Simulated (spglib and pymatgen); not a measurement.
# Pr2Be2GeO7: one structure

The cell below is in an arbitrary setting: basis, origin, orientation and order of atoms are not standard.

```
CELL_PARAMETERS angstrom
      0.00000     0.00000    -4.95653
     -7.67365     0.00000     0.00000
     -7.67365     7.67365     0.00000
ATOMIC_POSITIONS crystal
  Be 0.82699 0.53430 0.12739
  Be 0.74791 0.79986 0.62739
  Be 0.82699 0.53430 0.39295
  Be 0.74791 0.26874 0.89295
  Ge 0.78745 0.03430 0.26017
  Ge 0.78745 0.03430 0.76017
  O  0.99009 0.28553 0.58642
  O  0.99009 0.78307 0.93392
  O  0.58481 0.13057 0.83765
  O  0.58481 0.13057 0.08642
  O  0.99009 0.28553 0.18269
  O  0.50691 0.53430 0.11877
  O  0.50691 0.53430 0.40157
  O  0.06799 0.81710 0.61877
  O  0.58481 0.93803 0.43392
  O  0.61717 0.53430 0.76017
  O  0.06799 0.25150 0.90157
  O  0.99009 0.78307 0.33765
  O  0.58481 0.93803 0.68269
  O  0.95773 0.53430 0.26017
  Pr 0.28343 0.53430 0.92003
  Pr 0.28343 0.53430 0.60031
  Pr 0.29147 0.85402 0.10031
  Pr 0.29147 0.21458 0.42003
```

**Question.** Find the space group, the conventional cell and the occupied Wyckoff positions.

**Answer.** Tetragonal, point group -42m, Pearson symbol tP24; the primitive cell holds 24 atoms. Sites, in one of the equivalent choices of origin:

Space group P-42₁m (No. 113); a = 7.6737 Å, b = 7.6737 Å, c = 4.9565 Å, α = 90.00°, β = 90.00°, γ = 90.00°

```tsv
atom	site	symmetry	x	y	z
Pr	4e	..m	0.3401	0.1599	0.5040
Be	4e	..m	0.6328	0.1328	0.0395
Ge	2a	-4..	0.0000	0.0000	0.0000
O	8f	1	0.0775	0.1737	0.7974
O	2c	2.mm	0.5000	0.0000	0.1703
O	4e	..m	0.1414	0.3586	0.2805
```

Structure: Materials Project mp-14415, relaxed with DFT. By spglib and pymatgen, symprec 0.01 Å.
